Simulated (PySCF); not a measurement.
Gas-phase reaction: 2 Al(CH3)3 → 2 AlH3 + C3H4 (propyne) + C3H8

Energies from PySCF, thermal terms from the rigid-rotor harmonic-oscillator model, ideal gas at 1 bar. † marks an energy on the PBE0/def2-TZVP geometry and frequencies; other levels use their own. CCSD(T) freezes the core. 6-31G* has spherical d functions here. All species are closed-shell singlets. Methyl groups turn as free rotors in Al(CH3)3. AlH3: computed as isolated molecules; such fragments, hydroxides, amides, oligomers or adducts are transient or little studied in the gas. CCSD(T) isn't extrapolated to the basis-set limit. The harmonic model lacks anharmonicity and excited electronic states, which grow with temperature; levels with a mode under 35 cm⁻¹ are left out. Internal rotation in C3H8 is treated as a harmonic vibration of one conformer, which makes the entropy rough.

```tsv
level	ΔE electronic, kJ	ΔH°(298 K), kJ	ΔS°(298 K), J/K	ΔG°(2000 K), kJ
CCSD(T)/def2-SVP†	428	393	234	-68
HF/6-31G*	391	355	236	-113
PBE/def2-SVP	490	455	232	-4
PBE0/def2-TZVP	515	480	234	19
ωB97X-V/def2-TZVP†	497	462	234	0
```
ΔH° is lowest at HF/6-31G* and highest at PBE0/def2-TZVP. No reference value is set beside these.
